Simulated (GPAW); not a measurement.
**Work function of 1T-PdSeTe monolayer at several levels**

How far do functional and basis move the work function of 1T-PdSeTe monolayer? Where a layer proves gapped, the work function hangs on where the smearing puts the Fermi level, and the band edges take its place.

Method: GPAW, PAW setups; layer in a repeated cell with vacuum, relaxation of atoms and in-plane cell, in the first sound run; inputs show where later runs differ, in GPAW 26.7.0.

## 1. The starting structure

The cell holds 3 atoms: 1 Te, 1 Pd and 1 Se. Cell: a = 3.880 Å, b = 3.880 Å, c = 18.461 Å, α = 90.0°, β = 90.0°, γ = 120.0°. Vacuum lies along c.

## 2. Relaxing the atoms

Forces are removed first; all later runs use this geometry.

The input, run.py:

```python
import json
import numpy as np
from ase import Atoms
from ase.filters import FrechetCellFilter
from ase.optimize import BFGS
from gpaw import GPAW, PW

slab = Atoms(
    ['Te', 'Pd', 'Se'],
    positions=[
        [1.94000, 1.12006, 8.00000],
        [0.00000, 0.00000, 9.41763],
        [-0.00000, 2.24012, 10.46056]],
    cell=[[3.88, 0.0, 0.0], [-1.94, 3.36018, 0.0], [0.0, 0.0, 18.4606]],
    pbc=[True, True, True])

slab.calc = GPAW(mode=PW(600), xc='PBE', kpts={'size': (9, 9, 1), 'gamma': True},
                 occupations={'name': 'fermi-dirac', 'width': 0.05}, nbands='160%',
                 convergence={'density': 1e-05}, maxiter=200,
                 symmetry={'tolerance': 1e-3}, txt='slab.txt')
result = {}
# The in-plane cell is free; stress needs a cell that repeats along all three vectors
path = []
opt = BFGS(FrechetCellFilter(slab, mask=[1, 1, 0, 0, 0, 1]), maxstep=0.2)
opt.attach(lambda: path.append((slab.get_potential_energy(), slab.positions.tolist(), slab.get_forces().tolist())))
result['relaxed'] = bool(opt.run(fmax=0.02, steps=45))
result['path'] = path
result['cell'] = slab.cell.tolist()
print('in-plane lattice', slab.cell.cellpar().round(4)[[0, 1, 5]])
energy = slab.get_potential_energy()
fermi = slab.calc.get_fermi_level()
v = slab.calc.get_electrostatic_potential().mean((0, 1)) - fermi
n = slab.calc.get_pseudo_density().mean((0, 1))
L = slab.cell[2, 2]
z = np.arange(len(v)) * L / len(v)
low, high = slab.positions[:, 2].min(), slab.positions[:, 2].max()
below, above = np.interp([low - 5.8, high + 5.8], z, v)
slopes = [np.interp(x, z, np.gradient(v, z)) for x in (low - 5.8, high + 5.8)]
eps = np.array([[slab.calc.get_eigenvalues(k, s) for k in range(len(slab.calc.get_ibz_k_points()))]
                for s in range(slab.calc.get_number_of_spins())]) - fermi
top, bottom = eps[eps < 0].max(), eps[eps > 0].min()
dipole = slab.get_dipole_moment()[2]
print(f'energy {energy:.4f} eV, Fermi level {fermi:.4f} eV, dipole {dipole:.5f} e A')
print(f'potential 5.8 A off the faces, from the Fermi level: lower {below:.4f} eV, upper {above:.4f} eV')
print(f'slope of the potential there: lower {slopes[0]:.5f}, upper {slopes[1]:.5f} eV/A')
print(f'nearest levels on the mesh: {top:.4f} and {bottom:.4f} eV')
print('magnetic moment', round(slab.get_magnetic_moment(), 3))
result.update(energy=energy, fermi=fermi, dipole=dipole, below=below, above=above, slopes=slopes, edges=[top, bottom],
              z=z.tolist(), v=v.tolist(), n=n.tolist(), positions=slab.positions.tolist(),
              forces=slab.get_forces(apply_constraint=False).tolist(), moments=slab.get_magnetic_moments().tolist())
json.dump(result, open('result.json', 'w'))
```

The run is started by

```console
> OMP_NUM_THREADS=1 OPENBLAS_NUM_THREADS=1 python run.py
```

Log:

```text
Step          Energy          fmax
BFGS:    0      -11.054873        1.837553
BFGS:    1      -11.145991        1.374434
BFGS:    2      -11.253749        0.248683
BFGS:    3      -11.256138        0.155715
BFGS:    4      -11.258091        0.156938
BFGS:    5      -11.261908        0.165599
BFGS:    6      -11.265709        0.125882
BFGS:    7      -11.267706        0.068445
BFGS:    8      -11.268057        0.018357
in-plane lattice [  3.8846   3.8846 120.    ]
energy -11.2677 eV, Fermi level -1.4252 eV, dipole -0.07819 e A
potential 5.8 A off the faces, from the Fermi level: lower 4.7496 eV, upper 4.9937 eV
slope of the potential there: lower -0.05848, upper -0.05854 eV/A
nearest levels on the mesh: -0.2034 and 0.2578 eV
magnetic moment 0.0
```

The job ended after 6.8 min (1 thread of Arm Neoverse V2, shared host; peak memory 0.37 GiB).

This step gave:

```yaml
dipole_along_the_normal: -0.07819 e·Å
levels_nearest_the_fermi_level_on_the_mesh: -0.2034, 0.2578 eV from the Fermi level
```

Electrostatic potential energy of an electron (without an applied field's), less the Fermi level, planar mean against z:

| z (Å) | electrostatic potential energy of an electron (without an applied field's), less the Fermi level, planar mean (eV) |
| --- | --- |
| 0 | 4.87 |
| 1 | 4.82 |
| 2 | 4.76 |
| 3 | 4.70 |
| 4 | 4.64 |
| 5 | 4.56 |
| 6 | 4.24 |
| 7 | 0.319 |
| 8 | -16.9 |
| 9 | -8.86 |
| 10 | -6.16 |
| 11 | -5.94 |
| 12 | 4.55 |
| 13 | 5.15 |
| 14 | 5.13 |
| 15 | 5.08 |
| 16 | 5.02 |
| 17 | 4.96 |
| 18 | 4.90 |

Pseudo valence density, planar mean against z:

z (Å), pseudo valence density, planar mean (e/Å³) and a bar:
```
      4.0       0.00 
      4.5       0.00 
      5.0       0.00 
      5.5       0.00 
      6.0       0.01 
      6.5       0.04 #
      7.0       0.15 ###
      7.5       0.23 #####
      8.0       0.13 ###
      8.5       0.40 #########
      9.0       0.88 ####################
      9.5       1.28 ##############################
     10.0       0.48 ###########
     10.5       0.24 ######
     11.0       0.28 ######
     11.5       0.13 ###
     12.0       0.03 #
     12.5       0.01 
     13.0       0.00 
     13.5       0.00 
     14.0       0.00
```

The relaxation lowered the energy of the cell by 0.214 eV (energies extrapolated to zero smearing; the optimiser's log prints free energies). The largest force left on a free atom is 0.018 eV/Å.

## 3. The slab's potential

The work function is the vacuum plateau of the electrostatic potential less the Fermi level; a dipole layer lets the two faces have plateaus of their own.

This step: GPAW, PAW setups; slab in vacuum (GPAW 26.7.0).

The cell differs from the one that the last finished run ended in (c 18.461 → 18.688 Å).

run.py, as its differences from that of step 2:

```diff
@@ -3,4 +3,2 @@
 from ase import Atoms
-from ase.filters import FrechetCellFilter
-from ase.optimize import BFGS
 from gpaw import GPAW, PW
@@ -10,21 +8,14 @@
     positions=[
-        [1.94000, 1.12006, 8.00000],
-        [0.00000, 0.00000, 9.41763],
-        [-0.00000, 2.24012, 10.46056]],
-    cell=[[3.88, 0.0, 0.0], [-1.94, 3.36018, 0.0], [0.0, 0.0, 18.4606]],
-    pbc=[True, True, True])
+        [1.94231, 1.12139, 8.00000],
+        [0.00000, 0.00000, 9.40915],
+        [-0.00000, 2.24279, 10.68769]],
+    cell=[[3.88462, -0.0, 0.0], [-1.94231, 3.36418, 0.0], [0.0, 0.0, 18.6877]],
+    pbc=[True, True, False])
 
-slab.calc = GPAW(mode=PW(600), xc='PBE', kpts={'size': (9, 9, 1), 'gamma': True},
+slab.calc = GPAW(mode=PW(400), xc='PBE', kpts={'size': (9, 9, 1), 'gamma': True},
                  occupations={'name': 'fermi-dirac', 'width': 0.05}, nbands='160%',
                  convergence={'density': 1e-05}, maxiter=200,
+                 poissonsolver={'dipolelayer': 'xy'},
                  symmetry={'tolerance': 1e-3}, txt='slab.txt')
 result = {}
-# The in-plane cell is free; stress needs a cell that repeats along all three vectors
-path = []
-opt = BFGS(FrechetCellFilter(slab, mask=[1, 1, 0, 0, 0, 1]), maxstep=0.2)
-opt.attach(lambda: path.append((slab.get_potential_energy(), slab.positions.tolist(), slab.get_forces().tolist())))
-result['relaxed'] = bool(opt.run(fmax=0.02, steps=45))
-result['path'] = path
-result['cell'] = slab.cell.tolist()
-print('in-plane lattice', slab.cell.cellpar().round(4)[[0, 1, 5]])
 energy = slab.get_potential_energy()
```

Log:

```text
energy -11.2047 eV, Fermi level -1.4718 eV, dipole -0.05622 e A
potential 5.8 A off the faces, from the Fermi level: lower 4.4914 eV, upper 5.2670 eV
slope of the potential there: lower -0.00008, upper -0.00007 eV/A
nearest levels on the mesh: -0.2036 and 0.2581 eV
magnetic moment 0.0
```

The job ended after 27 s (1 thread; peak memory 0.2 GiB).

Numbers from this step:

```yaml
dipole_along_the_normal: -0.05622 e·Å
levels_nearest_the_fermi_level_on_the_mesh: -0.2036, 0.2581 eV from the Fermi level
upper_work_function: 5.267 eV
lower_work_function: 4.491 eV
upper_ionisation_energy: 5.471 eV
```

Electrostatic potential energy of an electron (without an applied field's), less the Fermi level, planar mean against z:

| z (Å) | electrostatic potential energy of an electron (without an applied field's), less the Fermi level, planar mean (eV) |
| --- | --- |
| 0 | 4.88 |
| 1 | 4.49 |
| 2 | 4.49 |
| 3 | 4.49 |
| 4 | 4.49 |
| 5 | 4.47 |
| 6 | 4.25 |
| 7 | 1.02 |
| 8 | -17.0 |
| 9 | -8.06 |
| 10 | -6.22 |
| 11 | -7.89 |
| 12 | 4.42 |
| 13 | 5.22 |
| 14 | 5.26 |
| 15 | 5.27 |
| 16 | 5.27 |
| 17 | 5.27 |
| 18 | 5.27 |

Table of pseudo valence density, planar mean by z:

| z (Å) | pseudo valence density, planar mean (e/Å³) |
| --- | --- |
| 0.00 | 0 |
| 0.62 | 0 |
| 1.25 | 0 |
| 1.87 | 0 |
| 2.49 | 0 |
| 3.11 | 6.9e-6 |
| 3.74 | 2.4e-5 |
| 4.36 | 1.3e-4 |
| 5.19 | 0.00108 |
| 5.81 | 0.00567 |
| 6.44 | 0.0306 |
| 7.06 | 0.142 |
| 7.68 | 0.208 |
| 8.31 | 0.269 |
| 8.93 | 0.603 |
| 9.55 | 1.33 |
| 10.17 | 0.440 |
| 10.80 | 0.195 |
| 11.42 | 0.182 |
| 12.04 | 0.0349 |
| 12.67 | 0.00558 |
| 13.29 | 9.3e-4 |
| 14.12 | 9.4e-5 |
| 14.74 | 1.6e-5 |
| 15.37 | 4.9e-6 |
| 15.99 | 0 |
| 16.61 | 1.7e-6 |
| 17.23 | 0 |
| 17.86 | 0 |
| 18.48 | 0 |

The layer is gapped, so the Fermi level lies somewhere inside the gap, set by smearing and numerics, and these work functions are no property of the material; the band edges below the vacuum level are. The potential is flat to 8.1e-5 eV/Å where it is read, so the vacuum is wide enough.

## 4. Self-consistent run: xc = "LDA"

The same geometry under LDA, to see how far the functional moves the levels against the vacuum.

run.py, as its differences from that of step 3:

```diff
@@ -14,3 +14,3 @@
 
-slab.calc = GPAW(mode=PW(400), xc='PBE', kpts={'size': (9, 9, 1), 'gamma': True},
+slab.calc = GPAW(mode=PW(400), xc='LDA', kpts={'size': (9, 9, 1), 'gamma': True},
                  occupations={'name': 'fermi-dirac', 'width': 0.05}, nbands='160%',
```

Log:

```text
energy -13.6508 eV, Fermi level -1.7486 eV, dipole -0.05539 e A
potential 5.8 A off the faces, from the Fermi level: lower 4.7567 eV, upper 5.5207 eV
slope of the potential there: lower -0.00007, upper -0.00008 eV/A
nearest levels on the mesh: -0.1892 and 0.2396 eV
magnetic moment 0.0
```

It took 28 s on 1 thread; peak memory 0.19 GiB.

This step gave:

```
dipole along the normal                    : -0.05539 e·Å
levels nearest the Fermi level on the mesh : -0.1892, 0.2396 eV from the Fermi level
upper work function                        : 5.521 eV
lower work function                        : 4.757 eV
upper ionisation energy                    : 5.710 eV
```

Table of electrostatic potential energy of an electron (without an applied field's), less the Fermi level, planar mean by z:

| z (Å) | electrostatic potential energy of an electron (without an applied field's), less the Fermi level, planar mean (eV) |
| --- | --- |
| 0 | 5.14 |
| 1 | 4.76 |
| 2 | 4.76 |
| 3 | 4.76 |
| 4 | 4.76 |
| 5 | 4.74 |
| 6 | 4.52 |
| 7 | 1.32 |
| 8 | -16.7 |
| 9 | -7.73 |
| 10 | -5.89 |
| 11 | -7.58 |
| 12 | 4.68 |
| 13 | 5.47 |
| 14 | 5.52 |
| 15 | 5.52 |
| 16 | 5.52 |
| 17 | 5.52 |
| 18 | 5.52 |

The pseudo valence density, planar mean oscillates, so the rows of the table below give means over windows of 1 Å about each position, cut where the curve ends. Its maxima inside the range that stand out by 2 % of the span (Å: e/Å³): 7.5: 0.251, 9.3: 1.44, 11.0: 0.281. Its minima: 7.9: 0.114, 10.8: 0.194.

The pseudo valence density, planar mean by z; means over each step:

| z (Å) | pseudo valence density, planar mean (e/Å³) |
| --- | --- |
| 4 | 6.2e-5 |
| 5 | 8.9e-4 |
| 6 | 0.0132 |
| 7 | 0.134 |
| 8 | 0.206 |
| 9 | 0.838 |
| 10 | 0.659 |
| 11 | 0.232 |
| 12 | 0.0556 |
| 13 | 0.00311 |
| 14 | 1.7e-4 |
| 15 | 1.1e-5 |

Force by atom:

| atom | x (eV/Å) | y (eV/Å) | z (eV/Å) | size |
| --- | --- | --- | --- | --- |
| Te1 | 0.000 | 0.000 | 0.758 | 0.758 |
| Pd2 | 0.000 | 0.000 | -0.096 | 0.096 |
| Se3 | 0.000 | 0.000 | -0.662 | 0.662 |

The highest filled level lies 0.189 eV under the Fermi level, so the ionisation energy from the upper face is 5.521 + 0.189 = 5.710 eV, against 5.471 eV in the base run.

## 5. Self-consistent run: xc = "RPBE"

The same geometry under RPBE, to see how far the functional moves the levels against the vacuum.

run.py, as its differences from that of step 4:

```diff
@@ -14,3 +14,3 @@
 
-slab.calc = GPAW(mode=PW(400), xc='LDA', kpts={'size': (9, 9, 1), 'gamma': True},
+slab.calc = GPAW(mode=PW(400), xc='RPBE', kpts={'size': (9, 9, 1), 'gamma': True},
                  occupations={'name': 'fermi-dirac', 'width': 0.05}, nbands='160%',
```

Log:

```text
energy -9.9819 eV, Fermi level -1.3704 eV, dipole -0.05706 e A
potential 5.8 A off the faces, from the Fermi level: lower 4.3861 eV, upper 5.1732 eV
slope of the potential there: lower -0.00009, upper -0.00007 eV/A
nearest levels on the mesh: -0.2155 and 0.2714 eV
magnetic moment 0.0
```

Wall time 27 s (1 thread); peak memory 0.2 GiB.

Numbers from this step:

| Property | Result |
| --- | --- |
| dipole along the normal | -0.05706 e·Å |
| levels nearest the Fermi level on the mesh | -0.2155, 0.2714 eV from the Fermi level |
| upper work function | 5.173 eV |
| lower work function | 4.386 eV |
| upper ionisation energy | 5.389 eV |

The electrostatic potential energy of an electron (without an applied field's), less the Fermi level, planar mean by z:

| z (Å) | electrostatic potential energy of an electron (without an applied field's), less the Fermi level, planar mean (eV) |
| --- | --- |
| 0.0 | 4.78 |
| 0.5 | 4.39 |
| 1.0 | 4.39 |
| 1.5 | 4.39 |
| 2.0 | 4.39 |
| 2.5 | 4.39 |
| 3.0 | 4.39 |
| 3.5 | 4.39 |
| 4.0 | 4.38 |
| 4.5 | 4.38 |
| 5.0 | 4.37 |
| 5.5 | 4.32 |
| 6.0 | 4.14 |
| 6.5 | 3.46 |
| 7.0 | 0.914 |
| 7.5 | -7.35 |
| 8.0 | -17.1 |
| 8.5 | -9.41 |
| 9.0 | -8.15 |
| 9.5 | -11.2 |
| 10.0 | -6.32 |
| 10.5 | -12.3 |
| 11.0 | -8.00 |
| 11.5 | 1.56 |
| 12.0 | 4.31 |
| 12.5 | 4.96 |
| 13.0 | 5.12 |
| 13.5 | 5.16 |
| 14.0 | 5.17 |
| 14.5 | 5.17 |
| 15.0 | 5.17 |
| 15.5 | 5.17 |
| 16.0 | 5.17 |
| 16.5 | 5.17 |
| 17.0 | 5.17 |
| 17.5 | 5.17 |
| 18.0 | 5.17 |
| 18.5 | 4.99 |

The highest filled level lies 0.215 eV under the Fermi level, so the ionisation energy from the upper face is 5.173 + 0.215 = 5.389 eV, against 5.471 eV in the base run.

## 6. Self-consistent run: xc = "vdW-DF2"

The same geometry under vdW-DF2, to see how far the functional moves the levels against the vacuum (the van der Waals functionals take revPBE setups).

run.py, as its differences from that of step 5:

```diff
@@ -14,3 +14,3 @@
 
-slab.calc = GPAW(mode=PW(400), xc='RPBE', kpts={'size': (9, 9, 1), 'gamma': True},
+slab.calc = GPAW(mode=PW(400), xc='vdW-DF2', kpts={'size': (9, 9, 1), 'gamma': True},
                  occupations={'name': 'fermi-dirac', 'width': 0.05}, nbands='160%',
```

Log:

```text
energy -270.4279 eV, Fermi level -1.7355 eV, dipole -0.05803 e A
potential 5.8 A off the faces, from the Fermi level: lower 4.8736 eV, upper 5.6742 eV
slope of the potential there: lower -0.00033, upper 0.00003 eV/A
nearest levels on the mesh: -0.1688 and 0.2190 eV
magnetic moment 0.0
```

Wall time 33 s (1 thread); peak memory 0.35 GiB.

Numbers from this step:

| Item | Value |
| --- | --- |
| dipole along the normal | -0.05803 e·Å |
| levels nearest the Fermi level on the mesh | -0.1688, 0.2190 eV from the Fermi level |
| upper work function | 5.674 eV |
| lower work function | 4.874 eV |

The electrostatic potential energy of an electron (without an applied field's), less the Fermi level, planar mean by z:

| z (Å) | electrostatic potential energy of an electron (without an applied field's), less the Fermi level, planar mean (eV) |
| --- | --- |
| 0.0 | 5.27 |
| 0.5 | 4.87 |
| 1.0 | 4.87 |
| 1.5 | 4.87 |
| 2.0 | 4.87 |
| 2.5 | 4.87 |
| 3.0 | 4.87 |
| 3.5 | 4.87 |
| 4.0 | 4.87 |
| 4.5 | 4.86 |
| 5.0 | 4.85 |
| 5.5 | 4.78 |
| 6.0 | 4.57 |
| 6.5 | 3.81 |
| 7.0 | 1.13 |
| 7.5 | -7.25 |
| 8.0 | -17.2 |
| 8.5 | -9.46 |
| 9.0 | -8.24 |
| 9.5 | -11.3 |
| 10.0 | -6.34 |
| 10.5 | -12.2 |
| 11.0 | -7.84 |
| 11.5 | 1.82 |
| 12.0 | 4.69 |
| 12.5 | 5.42 |
| 13.0 | 5.61 |
| 13.5 | 5.66 |
| 14.0 | 5.67 |
| 14.5 | 5.67 |
| 15.0 | 5.67 |
| 15.5 | 5.67 |
| 16.0 | 5.67 |
| 16.5 | 5.67 |
| 17.0 | 5.67 |
| 17.5 | 5.67 |
| 18.0 | 5.67 |
| 18.5 | 5.49 |

The highest filled level lies 0.169 eV under the Fermi level, so the ionisation energy from the upper face is 5.674 + 0.169 = 5.843 eV, against 5.471 eV in the base run.

## 7. OptPBE vdW: xc = "optPBE-vdW"

The same geometry under optPBE-vdW, to see how far the functional moves the levels against the vacuum (the van der Waals functionals take revPBE setups).

run.py, as its differences from that of step 6:

```diff
@@ -14,3 +14,3 @@
 
-slab.calc = GPAW(mode=PW(400), xc='vdW-DF2', kpts={'size': (9, 9, 1), 'gamma': True},
+slab.calc = GPAW(mode=PW(400), xc='optPBE-vdW', kpts={'size': (9, 9, 1), 'gamma': True},
                  occupations={'name': 'fermi-dirac', 'width': 0.05}, nbands='160%',
```

Log:

```text
energy -52.4011 eV, Fermi level -1.6495 eV, dipole -0.05715 e A
potential 5.8 A off the faces, from the Fermi level: lower 4.7226 eV, upper 5.5110 eV
slope of the potential there: lower -0.00010, upper -0.00007 eV/A
nearest levels on the mesh: -0.1868 and 0.2393 eV
magnetic moment 0.0
```

Wall time 36 s (1 thread); peak memory 0.35 GiB.

Numbers from this step:

| Item | Value |
| --- | --- |
| dipole along the normal | -0.05715 e·Å |
| levels nearest the Fermi level on the mesh | -0.1868, 0.2393 eV from the Fermi level |
| upper work function | 5.511 eV |
| lower work function | 4.723 eV |
| upper ionisation energy | 5.698 eV |

The electrostatic potential energy of an electron (without an applied field's), less the Fermi level, planar mean by z:

| z (Å) | electrostatic potential energy of an electron (without an applied field's), less the Fermi level, planar mean (eV) |
| --- | --- |
| 0 | 5.12 |
| 1 | 4.72 |
| 2 | 4.72 |
| 3 | 4.72 |
| 4 | 4.72 |
| 5 | 4.70 |
| 6 | 4.44 |
| 7 | 1.12 |
| 8 | -17.0 |
| 9 | -8.05 |
| 10 | -6.20 |
| 11 | -7.82 |
| 12 | 4.58 |
| 13 | 5.45 |
| 14 | 5.51 |
| 15 | 5.51 |
| 16 | 5.51 |
| 17 | 5.51 |
| 18 | 5.51 |

The highest filled level lies 0.187 eV under the Fermi level, so the ionisation energy from the upper face is 5.511 + 0.187 = 5.698 eV, against 5.471 eV in the base run.

(Part 1 of 2 ends here.)

[Logs are printed without paths, hosts, clocks, repeated set-up lines and the standing remarks that a program may print on its own settings, such as how far it seeks lower states.]

[Hosts, paths, dates, database ids (printed as entryN), source tags and the programs' standing remarks are cut or masked in the printed files.]
